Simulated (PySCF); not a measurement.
Gas-phase reaction: BF3 + 2 BH2 + 2 H = 3 BH2F

Computed with PySCF (xtb for GFN2) and rigid-rotor harmonic-oscillator thermochemistry at 1 bar. † marks an energy on the PBE0/def2-TZVP geometry and frequencies; other levels use their own. MP2 and CCSD(T) freeze the core. Open shells (unrestricted): BH2 (multiplicity 2), H (multiplicity 2); the rest are closed-shell singlets. GFN2 has no spin-polarisation term. BH2F: computed as isolated molecules; such fragments, hydroxides, amides, oligomers or adducts are transient or little studied in the gas. MP2 isn't extrapolated to the basis-set limit. CCSD(T) isn't extrapolated to the basis-set limit.

```json
[
 {"level": "CCSD(T)/def2-SVP†", "ΔH°(298 K), kJ": "-843"},
 {"level": "CCSD(T)/def2-TZVPP†", "ΔH°(298 K), kJ": "-861"},
 {"level": "GFN2-xTB", "ΔH°(298 K), kJ": "-1139"},
 {"level": "MP2/def2-TZVPP†", "ΔH°(298 K), kJ": "…"},
 {"level": "PBE/def2-SVP", "ΔH°(298 K), kJ": "…"},
 {"level": "PBE/def2-TZVP†", "ΔH°(298 K), kJ": "…"},
 {"level": "PBE0/def2-TZVP", "ΔH°(298 K), kJ": "-841"},
 {"level": "r2SCAN/def2-TZVP†", "ΔH°(298 K), kJ": "…"},
 {"level": "ωB97M-V/def2-TZVP†", "ΔH°(298 K), kJ": "-882"}
]
```

**Question.** What belongs in the gaps?

**Answer.** 
- MP2/def2-TZVPP†, ΔH°(298 K), kJ: -842
- PBE/def2-SVP, ΔH°(298 K), kJ: -851
- PBE/def2-TZVP†, ΔH°(298 K), kJ: -849
- r2SCAN/def2-TZVP†, ΔH°(298 K), kJ: -831
